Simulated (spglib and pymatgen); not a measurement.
```
LiSmGe
1.0
    7.20431     0.00000     0.00000
   -3.60215     6.23912     0.00000
    0.00000     0.00000     4.30868
Li Sm Ge
3 3 3
Direct
  0.23212   0.00000   0.50000
  0.76788   0.76788   0.50000
  0.00000   0.23212   0.50000
  0.00000   0.57954   0.00000
  0.57954   0.00000   0.00000
  0.42046   0.42046   0.00000
  0.33333   0.66667   0.50000
  0.66667   0.33333   0.50000
  0.00000   0.00000   0.00000
```

Question: Give the reciprocal lattice vectors (with 2π) and the volume of the Brillouin zone.

Answer: rows in 1/Å:
```
0.8721  0.5035  0.0000
0.0000  1.0071  0.0000
0.0000  0.0000  1.4583
```

Zone volume 1.281 Å⁻³.

Question: Reduce the Γ-centred 7×7×10 Monkhorst–Pack mesh by symmetry and time reversal: how many points are left?

Answer: 48 of 490.

Coordinates from mp-15822 of the Materials Project (computed, not measured). (spglib and pymatgen; tolerance 0.01 Å.)
